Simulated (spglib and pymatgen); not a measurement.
Space group P2₁ (No. 4); a = 4.858 Å, b = 8.455 Å, c = 11.037 Å, α = γ = 90.00°, β = 93.70°

```tsv
atom	site	symmetry	x	y	z
K	2a	1	0.5100	0.3975	0.5798
K	2a	1	0.5029	0.1053	0.0828
Fe	2a	1	0.4992	0.4981	0.2503
H	2a	1	0.0530	0.3434	0.0200
H	2a	1	0.0494	0.1574	0.5192
H	2a	1	0.0189	0.4866	0.7530
P	2a	1	0.0171	0.2373	0.8354
P	2a	1	0.0161	0.2566	0.3328
O	2a	1	0.2374	0.1101	0.8580
O	2a	1	0.2368	0.3857	0.3546
O	2a	1	0.0915	0.7914	0.0368
O	2a	1	0.0933	0.7106	0.5369
O	2a	1	0.2420	0.6899	0.2414
O	2a	1	0.7552	0.3096	0.2580
O	2a	1	0.1578	0.3856	0.7794
O	2a	1	0.1432	0.1070	0.2784
F	2a	1	0.3182	0.4088	0.0983
F	2a	1	0.3223	0.0929	0.6004
```

Problem. Compute the powder pattern for neutron radiation (λ = 1.5401 Å).

Solution. Simulated powder pattern, neutron, λ = 1.5401 Å (kinematic, ideal powder, no thermal factors, coherent scattering alone; the 30 strongest lines at most, above 1 %, up to 2θ = 90°):

```csv
2θ (°),d (Å),I/Imax (%),hkl
13.19,6.706,100,(011)
16.08,5.507,69,(002)
19.21,4.614,43,(012)
25.90,3.436,35,(-1 1 2)
27.36,3.256,52,(112)
27.97,3.186,75,(120)
36.51,2.458,37,(-1 2 3)
36.85,2.436,57,(130)
38.13,2.357,45,(123)
40.09,2.247,28,(114)
43.03,2.100,19,(212)
43.30,2.087,17,(-2 2 1)
44.70,2.025,17,(-2 1 3)
47.44,1.914,32,(213)
49.41,1.843,35,(-1 4 2)
50.71,1.798,42,(231)
52.68,1.736,17,(035)
53.26,1.718,20,(-1 1 6)+(232)
56.47,1.628,20,(224)
57.38,1.604,20,(-1 4 4)
57.81,1.593,24,(240)
60.18,1.536,45,(053)
61.78,1.500,17,(312)
78.04,1.223,18,(-1 6 4)
78.93,1.212,30,(325)
81.28,1.182,24,(138)
82.15,1.172,23,(170)
83.53,1.156,22,(351)
83.67,1.155,19,(255)+(-3 1 7)
84.74,1.143,17,(172)
```

Coordinates from mp-1224019 of the Materials Project (computed, not measured). Analysis: spglib and pymatgen, 0.01 Å.
